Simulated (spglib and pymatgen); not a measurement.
VAg(PS₃)₂ in P2/c

Space group P2/c (No. 13); a = 7.484 Å, b = 10.820 Å, c = 5.893 Å, α = 90.00°, β = 104.63°, γ = 90.00°

```tsv
atom	site	symmetry	x	y	z
V	2e	2	0.0000	0.0682	0.7500
Ag	2e	2	0.0000	0.5635	0.2500
P	4g	1	0.1538	0.2480	0.2911
S	4g	1	0.2088	0.0800	0.4863
S	4g	1	0.2586	0.3955	0.4740
S	4g	1	0.2130	0.2277	0.9757
```

Problem. Do the factor-group analysis of the Γ-point phonons.

Solution. Point group 2/m, 20 atoms in the primitive cell, 60 modes. Γ = 14Ag + 16Bg + 14Au + 16Bu. Acoustic: Au + 2Bu. IR active: 13Au + 14Bu. Raman active: 14Ag + 16Bg. Silent: none. (Labels as in phonopy's character tables, standard setting.)

The structure is the DFT-relaxed one (GGA, GGA+U or r2SCAN) of Materials Project entry mp-6462. By spglib and pymatgen, symprec 0.01 Å.
